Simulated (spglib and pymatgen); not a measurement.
An unreduced description of a crystal follows.

```
CELL_PARAMETERS angstrom
      0.00000    -4.43791    -9.89689
     -4.43791     0.00000     9.89689
     -4.43791    -4.43791    -9.89689
ATOMIC_POSITIONS crystal
  Ni 0.99539 0.68704 0.66280
  Ni 0.37194 0.56359 0.78625
  Ni 0.49539 0.18704 0.66280
  Ni 0.11884 0.31049 0.53935
  Sb 0.12098 0.31263 0.03721
  Sb 0.36980 0.56145 0.28839
  Sb 0.99539 0.68704 0.16280
  Sb 0.49539 0.18704 0.16280
  Sm 0.75829 0.94994 0.39990
  Sm 0.73249 0.92414 0.92570
```

Task: Reduce this cell to its standard setting and name the space group.

Result: Tetragonal, point group 4/mmm, Pearson symbol tP10; the primitive cell holds 10 atoms. Sites, in one of the equivalent choices of origin:

Space group P4/nmm, origin choice 1 (No. 129); a = 4.4379 Å, b = 4.4379 Å, c = 9.8969 Å, α = 90.00°, β = 90.00°, γ = 90.00°

```csv
atom,site,symmetry,x,y,z
Sm,2c,4mm,0.0000,0.5000,0.2371
Ni,2a,-4m2,0.0000,0.0000,0.0000
Ni,2c,4mm,0.5000,0.0000,0.3766
Sb,2b,-4m2,0.5000,0.5000,0.5000
Sb,2c,4mm,0.5000,0.0000,0.1256
```

The structure is the DFT-relaxed one (GGA, GGA+U or r2SCAN) of Materials Project entry mp-1080567. By spglib and pymatgen, symprec 0.01 Å.
